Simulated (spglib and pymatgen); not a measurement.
```yaml
crystal:
  lattice:
    - [8.14526, 0.00000, 0.00000]
    - [0.00000, 8.75601, 0.00000]
    - [-2.29633, 0.00000, 7.21307]
  atoms:
    - { symbol: Cs, position: [0.21203, 0.37341, 0.70544] }
    - { symbol: Cs, position: [0.78797, 0.62659, 0.29456] }
    - { symbol: Cs, position: [0.78797, 0.87341, 0.79456] }
    - { symbol: Cs, position: [0.21203, 0.12659, 0.20544] }
    - { symbol: Se, position: [0.74128, 0.36274, 0.78183] }
    - { symbol: Se, position: [0.25872, 0.63726, 0.21817] }
    - { symbol: Se, position: [0.25872, 0.86274, 0.71817] }
    - { symbol: Se, position: [0.74128, 0.13726, 0.28183] }
    - { symbol: O, position: [0.57147, 0.28070, 0.62008] }
    - { symbol: O, position: [0.42853, 0.71930, 0.37992] }
    - { symbol: O, position: [0.42853, 0.78070, 0.87992] }
    - { symbol: O, position: [0.57147, 0.21930, 0.12008] }
    - { symbol: O, position: [0.89795, 0.23946, 0.86704] }
    - { symbol: O, position: [0.10205, 0.76054, 0.13296] }
    - { symbol: O, position: [0.10205, 0.73946, 0.63296] }
    - { symbol: O, position: [0.89795, 0.26054, 0.36704] }
    - { symbol: O, position: [0.65303, 0.42689, 0.94731] }
    - { symbol: O, position: [0.34697, 0.57311, 0.05269] }
    - { symbol: O, position: [0.34697, 0.92689, 0.55269] }
    - { symbol: O, position: [0.65303, 0.07311, 0.44731] }
    - { symbol: O, position: [0.80866, 0.52014, 0.70112] }
    - { symbol: O, position: [0.19134, 0.47986, 0.29888] }
    - { symbol: O, position: [0.19134, 0.02014, 0.79888] }
    - { symbol: O, position: [0.80866, 0.97986, 0.20112] }
```

**Question.** Write the same structure as an XYZ file.

**Answer.** 
```xyz
24
Lattice="8.1453 0.0000 0.0000 0.0000 8.7560 0.0000 -2.2963 0.0000 7.2131" Properties=species:S:1:pos:R:3 pbc="T T T"
Cs     0.1071     3.2696     5.0884
Cs     5.7418     5.4864     2.1247
Cs     4.5937     7.6476     5.7312
Cs     1.2553     1.1084     1.4819
Se     4.2426     3.1762     5.6394
Se     1.6064     5.5799     1.5737
Se     0.4582     7.5542     5.1802
Se     5.3907     1.2018     2.0329
O      3.2309     2.4578     4.4727
O      2.6181     6.2982     2.7404
O      1.4699     6.8358     6.3469
O      4.3790     1.9202     0.8661
O      5.3230     2.0967     6.2540
O      0.5259     6.6593     0.9591
O     -0.6223     6.4747     4.5656
O      6.4712     2.2813     2.6475
O      3.1438     3.7379     6.8330
O      2.7052     5.0182     0.3801
O      1.5570     8.1159     3.9866
O      4.2919     0.6402     3.2265
O      4.9767     4.5544     5.0572
O      0.8722     4.2017     2.1558
O     -0.2760     0.1763     5.7624
O      6.1249     8.5797     1.4507
```

Coordinates from mp-1193050 of the Materials Project (computed, not measured). By spglib and pymatgen, symprec 0.01 Å.
